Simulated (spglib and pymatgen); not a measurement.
Space group P-6m2 (No. 187); a = 4.363 Å, b = 4.363 Å, c = 5.524 Å, α = 90.00°, β = 90.00°, γ = 120.00°

```
atom  site  symmetry       x       y       z
----  ----  --------  ------  ------  ------
Bi      1a      -6m2  0.0000  0.0000  0.0000
Pt      2i       3m.  0.6667  0.3333  0.2502
Pb      1d      -6m2  0.3333  0.6667  0.5000
```

Expand the sites to the full conventional cell.

4 atoms, in fractional coordinates:

```
atom       x       y       z
----  ------  ------  ------
Bi    0.0000  0.0000  0.0000
Pt    0.6667  0.3333  0.2502
Pt    0.6667  0.3333  0.7498
Pb    0.3333  0.6667  0.5000
```

Coordinates from mp-1227397 of the Materials Project (computed, not measured). Analysis: spglib and pymatgen, 0.01 Å.
